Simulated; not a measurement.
Species: BNH, net charge 1, singlet state. SMILES of the parent species: [B]=N
Structure (B3LYP-D3(BJ)/def2-TZVP minimum search):
```xyz
3

B      0.0000     0.0000    -0.8158
N      0.0000     0.0000     0.3836
H      0.0000     0.0000     1.3940
```
Charge +1, spin multiplicity 1.

Computed values are from the program. Frozen core in correlated methods unless marked; unrestricted references for open shells; no spin-orbit coupling. No relativistic terms. CBS(X,Y): correlation extrapolated as X^-3; Hartree-Fock from the larger set (for Q and 5 zeta extrapolated as (X+1)exp(-9√X)).

In the largest basis the Hartree-Fock reference is not the lowest determinant (it is unstable), so HF and MP2 rows are strained. 

Task: What is the zero-point energy at B3LYP-D3(BJ)/def2-TZVP, harmonic?

Result: 9.7 kcal/mol.

Task: What is the total energy at CCSD(T)/CBS(cc-pVQZ,cc-pV5Z)?

Result: -79.5719 Eh.

Task: What is the entropy, 298 K, 1 atm at B3LYP-D3(BJ)/def2-TZVP?

Result: 48.6 cal/(mol K), RRHO.

Task: What is the highest harmonic wavenumber at B3LYP-D3(BJ)/def2-TZVP?

Result: 3650 cm⁻¹.

Task: What is the T1 diagnostic at CCSD/cc-pV5Z?

Result: 0.017.
